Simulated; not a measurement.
# BaSrCeSnO6 (F-43m): how G0W0 depends on its starting point

Aim: G0W0 for BaSrCeSnO6 (F-43m) on several starting functionals, at one mesh, band count and screening cutoff.

Method: G0W0 on several functionals, plane waves, PAW.

This is a report of a sequence of runs, with most program output left out.

In doubt: one-shot GW on d or f shells is unsure, so the values of those runs are not to be relied on; masses and optical values from hybrid runs of this build are listed as unsure, which bears on the screening that GW takes from such a start.

## Step 1: The structure

The structure is cubic, space group F-43m (No. 216). Conventional cell: a = 8.603 Å, b = 8.603 Å, c = 8.603 Å, α = 90.00°, β = 90.00°, γ = 90.00°. Nearest to Ba lie 12 O at 3.04 Å. Nearest to Sr lie 12 O at 3.04 Å. Nearest to Ce lie 6 O at 2.22 Å. Nearest to Sn lie 6 O at 2.08 Å. O has 1 Sn at 2.08 Å and 1 Ce at 2.22 Å and 2 Ba at 3.04 Å and 2 Sr at 3.04 Å nearest. Farther neighbours and most contacts between anions are not listed.

The cell and positions are those that the Materials Project relaxed with its own functionals (PBE, PBE+U or r2SCAN), kept fixed. Spin-orbit coupling is left out unless a step names it.

## Step 2: G0W0 on PBEsol

G0W0 replaces the xc potential by the self-energy, built once from these orbitals. Only a window of levels is corrected, while the sums run over the empty bands that the input names. This step takes PAW set soft_1 files.

This step: G0W0 on PBEsol, plane waves, PAW; PAW set soft_1.

Contents of input.yaml:

```yaml
crystal:
  lattice:
    - [0.0, 4.3014619, 4.3014619]
    - [4.3014619, 0.0, 4.3014619]
    - [4.3014619, 4.3014619, 0.0]
  atoms:
    - { symbol: Ba, position: [0.25, 0.25, 0.25] }
    - { symbol: Sr, position: [0.75, 0.75, 0.75] }
    - { symbol: Ce, position: [0.0, 0.0, 0.0] }
    - { symbol: Sn, position: [0.5, 0.5, 0.5] }
    - { symbol: O, position: [0.741921, 0.258079, 0.258079] }
    - { symbol: O, position: [0.258079, 0.741921, 0.741921] }
    - { symbol: O, position: [0.741921, 0.741921, 0.258079] }
    - { symbol: O, position: [0.258079, 0.258079, 0.741921] }
    - { symbol: O, position: [0.258079, 0.741921, 0.258079] }
    - { symbol: O, position: [0.741921, 0.258079, 0.741921] }
kpoints:
  mp_grid: { grid: [4, 4, 4] }
hamiltonian:
  xc: pbesol
  pseudopotentials: { kind: paw, paw: { folder: soft_1 }, xc_functional: pbe }
scf:
  occupations: { method: fixed }
gw:
  n_empty_bands: 872
  ecut_chi: 180.0
  qp_bands: [v3, c3]
  qp_kpoints: band_edges
  screening: { model: contour_deformation }
```

The run is started by

```console
dft run input.yaml --threads 2 --pin off --max-ram 92160MiB --backend cuda --events-out ev --progress --plain --runs-dir out --devices 1 --max-vram 13GiB
```

Run time: 51 s. Hardware: 1 × NVIDIA H100 80GB HBM3 (shared by 6 runs) with 2 threads of AMD EPYC 7R13 (Zen 3), shared host; peak memory 2.7 GiB.

Numbers from this step:

```yaml
bands_summed: 913
rpa_eps_infinity_on_this_mesh_eigenvalues: 4.686, 4.686, 4.686
plane_waves_in_the_screening_matrix: 893
q_points_in_the_mesh: 64
g0w0_gap_on_the_mesh: 4.852 eV
k_of_the_valence_top: 0, 0.25, -0.25
k_of_the_conduction_bottom: 0, 0, 0
starting_gap_on_the_mesh: 2.251 eV
z_at_the_valence_top: 0.7275
z_at_the_conduction_bottom: 0.5781
least_direct_g0w0_gap_on_the_computed_points: 4.860 eV
```

The gap on the mesh goes from 2.25 eV to 4.85 eV, a correction of +2.60 eV, though a band edge has moved to another state. The program marks an edge row as in doubt.

## Step 3: G0W0 on PBE

The same correction from a different start measures what one shot leaves open.

This step: G0W0 on PBE, plane waves, PAW; PAW set soft_1.

Changes to input.yaml since step 2:

```diff
@@ -19,4 +19,4 @@
 hamiltonian:
-  xc: pbesol
-  pseudopotentials: { kind: paw, paw: { folder: soft_1 }, xc_functional: pbe }
+  xc: pbe
+  pseudopotentials: { kind: paw, paw: { folder: soft_1 } }
 scf:
```

It took 59 s on 1 × NVIDIA H100 80GB HBM3 (shared by 6 runs) with 2 threads; peak memory 2.7 GiB.

This step gave:

```
bands summed                                 : 913
RPA ε∞ on this mesh (eigenvalues)            : 4.603, 4.603, 4.603
plane waves in the screening matrix          : 893
q-points in the mesh                         : 64
G0W0 gap on the mesh                         : 4.805 eV
k of the valence top                         : 0, 0.25, -0.25
k of the conduction bottom                   : 0, 0, 0
starting gap on the mesh                     : 2.256 eV
Z at the valence top                         : 0.7272
Z at the conduction bottom                   : 0.5772
least direct G0W0 gap on the computed points : 4.812 eV
```

Against the run with 4×4×4 mesh, 872 empty bands, screening to 180 eV, PAW set soft_1 files on PBEsol, the gap moves by −0.05 eV.

## Step 4: G0W0 on HSE06

This step: G0W0 on HSE06, plane waves, PAW; PAW set soft_1.

Changes to input.yaml since step 3:

```diff
@@ -19,3 +19,3 @@
 hamiltonian:
-  xc: pbe
+  xc: hse06
   pseudopotentials: { kind: paw, paw: { folder: soft_1 } }
```

Run time: 2.1 min. Hardware: 1 × NVIDIA H100 80GB HBM3 (shared by 6 runs) with 2 threads; peak memory 2.7 GiB.

This step gave:

* bands summed: 913
* RPA ε∞ on this mesh (eigenvalues): 3.555, 3.555, 3.555
* plane waves in the screening matrix: 893
* G0W0 gap on the mesh: 5.656 eV
* k of the valence top: 0, 0, 0
* k of the conduction bottom: 0, 0, 0
* starting gap on the mesh: 4.243 eV
* least direct G0W0 gap on the computed points: 5.656 eV

Against the run with 4×4×4 mesh, 872 empty bands, screening to 180 eV, PAW set soft_1 files on PBE, the gap moves by +0.85 eV, while the start moved by +1.99 eV.

## Step 5: Side by side

All on the 4×4×4 mesh with 872 empty bands and screening to 180 eV. Times are wall times on 1 × NVIDIA H100 80GB HBM3 (shared by 6 runs) with 2 threads of AMD EPYC 7R13 (Zen 3), shared host, good to a factor of about two.

| start | starting gap (eV) | shift (eV) | G0W0 gap (eV) | RPA ε∞ (harmonic mean) | Z (valence, conduction) | time |
| --- | --- | --- | --- | --- | --- | --- |
| PBEsol | 2.25 | +2.60 | 4.85 | 4.69 | 0.73, 0.58 | 51 s |
| PBE | 2.26 | +2.55 | 4.80 | 4.60 | 0.73, 0.58 | 59 s |
| HSE06 | 4.24 | +1.41 | 5.66 | 3.56 | 0.77, 0.65 | 2.1 min |

How the two edges are built up, in eV (the quasiparticle level is the starting level plus Σx plus Σc less Vxc):

| run | edge | start | Σx | Σc | Vxc | Z | QP |
| --- | --- | --- | --- | --- | --- | --- | --- |
| PBEsol | valence top | 8.29 | -26.62 | 3.55 | -22.63 | 0.73 | 7.85 |
| PBEsol | conduction bottom | 10.70 | -22.40 | -12.90 | -37.31 | 0.58 | 12.71 |
| PBE | valence top | 8.45 | -26.67 | 3.56 | -22.69 | 0.73 | 8.03 |
| PBE | conduction bottom | 10.86 | -22.44 | -12.87 | -37.29 | 0.58 | 12.84 |
| HSE06 | valence top | 7.58 | -25.57 | 4.04 | -21.47 | 0.77 | 7.52 |
| HSE06 | conduction bottom | 11.82 | -21.91 | -10.55 | -33.81 | 0.65 | 13.17 |

For a hybrid start, Vxc holds its share of exact exchange. Where G0W0 reorders the edges (PBEsol and PBE), the two states listed lie further apart at the start than the starting gap.

## Step 6: Summary of results

```yaml
g0w0_pbesol: 4.85 eV (start 2.25 eV)
g0w0_pbe: 4.80 eV (start 2.26 eV)
g0w0_hse06: 5.66 eV (start 4.24 eV)
known_limits: not at the basis limit; f levels unsure; no spin polarisation; f levels unsure; no spin-orbit coupling
```

What this shows: The starting gaps span 1.99 eV and the G0W0 gaps 0.85 eV. Between PBEsol and HSE06, 0.80 eV of the 1.99 eV survives, 40 %. HSE06 screens less than PBEsol (ε∞ 3.56 against 4.69). Of the 0.80 eV by which its G0W0 gap is higher, the correlation part gives +1.86 eV, and exchange with the one-particle terms, which follow the orbitals, −1.06 eV. The smallest correction, +1.41 eV, is on HSE06, the start nearest to reproducing itself. Bands and cutoff are finite, so the gap is not at the basis limit. The miss can reach some tenths of an eV and take either sign; the mesh is an error of its own. Empty 4f levels lie among the conduction bands. Their place in the start is unsure; it enters the screening, and the edge itself where they lie low. The runs have no spin polarisation. For a closed low-spin shell that is the natural state; where a d or f shell is open it is a constraint, and the gap is then not the crystal's own. The compound holds f electrons or empty f levels, where one-shot G0W0 is unsure. The many-body steps are scalar-relativistic: spin-orbit coupling is not in them. The program marks a band-edge row as in doubt, so the gap is less sure than its digits.

[Paths, hosts, dates, memory and timing lines, banners, echoed tables and standing remarks are left out of the program output.]

[Logs are printed without paths, hosts, clocks, repeated set-up lines and the standing remarks that a program may print on its own settings, such as how far it seeks lower states.]

[Runs of the session that timed out or met a known fault of the program may be left out.]

[Cells called generated may have been cut or substituted from an entry of the Crystallography Open Database or the Materials Project.]

[Hosts, paths, dates, database ids (printed as entryN), source tags and the programs' standing remarks are cut or masked in the printed files.]
